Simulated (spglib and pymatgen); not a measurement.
Space group I4/mcm (No. 140); a = b = 8.1247 Å, c = 15.2626 Å, α = β = γ = 90.00°

| atom | site | symmetry | x | y | z |
|---|---|---|---|---|---|
| Yb | 4c | 4/m.. | 0.0000 | 0.0000 | 0.0000 |
| Yb | 16l | ..m | 0.3256 | 0.1744 | 0.1432 |
| Sn | 4a | 422 | 0.0000 | 0.0000 | 0.2500 |
| Sn | 8h | m.2m | 0.1260 | 0.3740 | 0.0000 |

### Question
Decompose the zone-centre vibrations into irreducible representations and say which are IR or Raman active.

### Answer
Point group 4/mmm, 16 atoms in the primitive cell, 48 modes. Γ = 3A1g + 3A2g + 2B1g + 3B2g + 5Eg + 2A1u + 5A2u + 3B1u + B2u + 8Eu. Acoustic: A2u + Eu. IR active: 4A2u + 7Eu. Raman active: 3A1g + 2B1g + 3B2g + 5Eg. Silent: 3A2g + 2A1u + 3B1u + B2u. (Labels as in phonopy's character tables, standard setting.)

Coordinates from mp-1188350 of the Materials Project (computed, not measured). Worked out with spglib and pymatgen to 0.01 Å.
